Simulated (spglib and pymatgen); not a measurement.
Na$_{2}$Mn$_{2}$Cd(PO$_{4}$)$_{3}$: monoclinic, a = 12.3161 Å, b = 12.7412 Å, c = 6.8044 Å, α = 90.00°, β = 115.55°, γ = 90.00°.

### Question
Compute d for (0 -2 3) and (201) and their interplanar angle.

### Answer
d(0 -2 3) = 1.948 Å, d(201) = 3.446 Å, angle between normals 37.9°; both lie in the zone [-1 3 2].

### Question
Compute d for (1 0 -1) and (-2 1 3) and their interplanar angle.

### Answer
d(1 0 -1) = 6.744 Å, d(-2 1 3) = 2.228 Å, angle between normals 164.7°; both lie in the zone [1 -1 1].

### Question
Give the spacings of the planes (111) and (-2 0 3) and the angle between them.

### Answer
d(111) = 4.326 Å, d(-2 0 3) = 2.263 Å, angle between normals 47.0°; both lie in the zone [3 -5 2].

Structure: Materials Project mp-1210502, relaxed with DFT. Worked out with spglib and pymatgen to 0.01 Å.
